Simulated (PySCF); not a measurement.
Gas-phase reaction: 2 AlCl3.NH3 ⇌ 2 AlH2Cl + H2 + N2 + 2 Cl2

Energies from PySCF, thermal terms from the rigid-rotor harmonic-oscillator model, ideal gas at 1 bar. † marks an energy on the PBE0/def2-TZVP geometry and frequencies. MP2 freezes the core. All species are closed-shell singlets. Adducts (AlCl3.NH3) have no counterpoise correction, and HF, PBE, BLYP, B3LYP and PBE0 lack dispersion. AlH2Cl: computed as isolated molecules; such fragments, hydroxides, amides, oligomers or adducts are transient or little studied in the gas. MP2 isn't extrapolated to the basis-set limit.

MP2/def2-TZVPP† gives ΔH°(298 K) = 1386 kJ.

Task: What do r2SCAN/def2-TZVP†, LDA/def2-TZVP†, PBE0/def2-SVP† give?

Result: r2SCAN/def2-TZVP†: 1374 kJ; LDA/def2-TZVP†: 1438 kJ; PBE0/def2-SVP†: 1424 kJ. For scale, ΔH°(298 K) is 1386 kJ at this level, 1336 kJ at ωB97M-V/def2-TZVP†, and runs from 1111 to 1438 kJ over the 19 levels computed.
